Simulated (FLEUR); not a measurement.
Worked example: self-consistent single point of RuSi (P2_13, 8 atoms in the cell) in FLEUR.

Method: FLEUR with PBE, all-electron FLAPW (FLEUR), scalar-relativistic valence.

The change in words: lattice scaled by 0.98. Reference geometry:
```
RuSi
1.0
    4.59613     0.00000     0.00000
    0.00000     4.59613     0.00000
    0.00000     0.00000     4.59613
Si Ru
4 4
Direct
  0.16200   0.33800   0.66200
  0.66200   0.16200   0.33800
  0.83800   0.83800   0.83800
  0.33800   0.66200   0.16200
  0.87200   0.62800   0.37200
  0.37200   0.87200   0.62800
  0.12800   0.12800   0.12800
  0.62800   0.37200   0.87200
```

Reference input (self-consistent single point, DFT, PBE, all-electron FLAPW (FLEUR), scalar-relativistic valence): Kmax = 4.1 1/bohr; GmaxXC = 16.4 1/bohr; xcFunctional = pbe; jspins = 1; l_soc = F; mode = hist; fermiSmearingEnergy = 0.00183747 Htr; mesh (inpgen div1-3) = 7 7 7; inpgen gamma flag = false; Gmax = 16.4 1/bohr; numbands = 0; maxIterBroyd = 15. This run's input differs from it in these lines:

```diff
@@ -6,3 +6,3 @@
 0.0000000000 0.0000000000 1.0000000000
-8.6854269332
+8.5117176386
 1.0 1.0 1.0
@@ -49,5 +49,5 @@
          <bravaisMatrix>
-            <row-1>    8.6854269332000005     0.0000000000000000     0.0000000000000000</row-1>
-            <row-2>    0.0000000000000000     8.6854269332000005     0.0000000000000000</row-2>
-            <row-3>    0.0000000000000000     0.0000000000000000     8.6854269332000005</row-3>
+            <row-1>    8.5117176386000004     0.0000000000000000     0.0000000000000000</row-1>
+            <row-2>    0.0000000000000000     8.5117176386000004     0.0000000000000000</row-2>
+            <row-3>    0.0000000000000000     0.0000000000000000     8.5117176386000004</row-3>
          </bravaisMatrix>
```

Output (repeated stretches shortened):

```
 Iteration:     1   Distance:      19.14798241 me/bohr^3
 Iteration:     2   Distance:      16.66993541 me/bohr^3
 Iteration:     3   Distance:       7.87346495 me/bohr^3
 Iteration:     4   Distance:       5.03506275 me/bohr^3
 Iteration:     5   Distance:       2.11697689 me/bohr^3
   [... 8 lines left out ...]
 Iteration:    14   Distance:       0.00007423 me/bohr^3
 Iteration:    15   Distance:       0.00001171 me/bohr^3
 Iteration:    16   Distance:       0.00001081 me/bohr^3
 Iteration:    17   Distance:       0.00000756 me/bohr^3
 Reset of history
 Run finished successfully
 Stop message:
   Structural relaxation: new displacements generated

[file out, last iteration]
             iter=     18
[...]
          total density-effective poten   -3.1404760028E+04
          total charge density-energy d   -6.2002874163E+02
 Updated energy parameters for spin:           1
[...]
 fermi energy and band-weighting factors:

[...]
FERMIE:
          first approx. to ef    (T=0)  :   0.617423 htr   (energy of the highest occ. eigenvalue)
          number of occ. states  (T=0)  :        864
          first approx. to seigv (T=0)  :  -2.003521 htr
          sum of weights of occ. states :  36.000000
          sum of semicore charge        :   0.000000 e
FERHIS:  Fermi-Energy by histogram:
          bandgap                     :   0.010764 htr
   [... lines left out ...]
          charge neutrality (T=0)     :   0.000000    (zero if the highest occ. eigenvalue is "entirely" occupied)
     EF_NEWTON:  Adjust Fermi-Energy by Newton-Method.
 Direct bandgap for spin            1 :    1.4907427618896962E-002  Htr
 ---->    free energy=                    -19287.6815921941 htr
   [... lines left out ...]
      extrapolation for T->0
 ---->    total electron energy=          -19287.6814702780 htr
 ***** TOTAL FORCES ON ATOMS *****
 TOTAL FORCE FOR ATOM TYPE=  1  X=  1.379   Y=  2.877   Z= -2.877
                       FX_TOT=-0.005816 FY_TOT= 0.005816 FZ_TOT=-0.005816
 TOTAL FORCE FOR ATOM TYPE=  2  X= -1.089   Y= -3.166   Z=  3.166
                       FX_TOT=-0.015907 FY_TOT= 0.015907 FZ_TOT=-0.015907
```

The run converged in 17 iterations. FLEUR gives forces in its relaxation mode, with a further iteration, so its stop message speaks of a relaxation. Against the reference run the free energy rises by 177 meV/atom, the largest force goes from 0.838 to 1.417 eV/Å and the gap on the mesh goes from 0.280 to 0.293 eV.

The starting cell has typed, rounded lattice constants, without a prior relaxation at this level. Its lattice was rescaled by a random factor within 2.5 % of one. For this run, on top of that: lattice scaled by 0.98. Spin polarisation is off. Values depend on the basis (sphere radii, cutoffs, local orbitals), which need not be converged. Forces in this geometry exceed 1 eV/Å.

Cost on one core of a shared machine: roughly 7 min.
